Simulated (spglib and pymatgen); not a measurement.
# Na5Pr4Si4O16F: one structure

An unreduced description of a crystal follows.

```xyz
30
Lattice="6.0634 -6.0634 2.7615 12.1268 0.0000 0.0000 6.0634 6.0634 2.7615" Properties=species:S:1:pos:R:3 pbc="T T T"
F     10.2753    -3.6750     3.4331
Na    11.3570     1.1175     3.4773
Na    17.6096    -2.5933     3.3889
Na     9.0044     1.3067     0.6274
Na     9.1936     3.6593     3.4773
Na    16.3387     2.3884     3.4331
O     11.5522     0.9756     0.5849
O     13.5580    -0.0540     3.6640
O     13.0559    -1.2327     0.9025
O     10.7228    -1.1369     2.0783
O      6.7500     1.9409     2.0264
O     15.8912    -0.1498     4.8398
O     12.5891    -4.2256     1.9513
O     18.7810    -0.3923     3.2022
O      7.8329    -0.8944     0.4407
O     15.7881     0.0746     2.1534
O     15.0617    -2.2623     3.3464
O      7.9615    -3.1245     1.9513
O     11.6880     3.6653     3.5198
O      8.8625     1.1114     3.5198
O      4.7624     4.7022     2.1534
O     13.8005     2.8359     2.0264
Pr     5.6380     0.1461     0.7600
Pr    12.5175    -2.2489     3.3447
Pr     8.8492    -1.4328     3.5215
Pr     1.9696     0.9623     0.5832
Si    13.3361     3.6156     3.3906
Si    19.3413     1.1611     3.3906
Si    15.1114    -0.6142     3.4756
Si    11.5025    -0.6724     0.7141
```

Problem. Determine the space group and list the independent atoms.

Solution. Tetragonal, point group -4, Pearson symbol tI60; the primitive cell holds 30 atoms. Sites, in one of the equivalent choices of origin:

Space group I-4 (No. 82); a = 12.1268 Å, b = 12.1268 Å, c = 5.5230 Å, α = 90.00°, β = 90.00°, γ = 90.00°

| atom | site | symmetry | x | y | z |
|---|---|---|---|---|---|
| Na | 8g | 1 | 0.1048 | 0.4108 | 0.0080 |
| Na | 2a | -4.. | 0.0000 | 0.0000 | 0.0000 |
| Pr | 8g | 1 | 0.1176 | 0.1849 | 0.4840 |
| Si | 8g | 1 | 0.2476 | 0.1012 | 0.0077 |
| O | 8g | 1 | 0.1053 | 0.6165 | 0.0157 |
| O | 8g | 1 | 0.1908 | 0.0454 | 0.7683 |
| O | 8g | 1 | 0.2093 | 0.0369 | 0.2547 |
| O | 8g | 1 | 0.2014 | 0.2293 | 0.0418 |
| F | 2b | -4.. | 0.0000 | 0.0000 | 0.5000 |

Coordinates from mp-1192370 of the Materials Project (computed, not measured). Worked out with spglib and pymatgen to 0.01 Å.
